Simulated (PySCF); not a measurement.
Gas-phase reaction: 2 BH2Cl + 4 BF3 = 2 BF2 + 4 BHF2 + Cl2

Computed with PySCF and rigid-rotor harmonic-oscillator thermochemistry at 1 bar. † marks an energy on the PBE0/def2-TZVP geometry and frequencies. CCSD(T) freezes the core. Open shells (unrestricted): BF2 (multiplicity 2); the rest are closed-shell singlets. B3LYP is the form with VWN-RPA correlation. BH2Cl: computed as isolated molecules; such fragments, hydroxides, amides, oligomers or adducts are transient or little studied in the gas. CCSD(T) isn't extrapolated to the basis-set limit; its ΔH°(298 K) is 811.0 kJ in def2-SVP and 769.8 kJ in def2-TZVPP. The harmonic model lacks anharmonicity and excited electronic states, which grow with temperature; levels with a mode under 35 cm⁻¹ are left out.

```tsv
level	ΔE electronic, kJ	ΔH°(298 K), kJ	ΔS°(298 K), J/K	ΔG°(800 K), kJ
B3LYP/def2-TZVP†	730	722	207	558
BLYP/def2-TZVP†	692	684	207	520
CCSD(T)/def2-TZVPP†	777	770	207	606
HF/def2-TZVP†	707	700	207	536
PBE0/def2-SVP†	799	791	207	627
```
ΔH° is lowest at BLYP/def2-TZVP† and highest at PBE0/def2-SVP†. No reference value is set beside these.
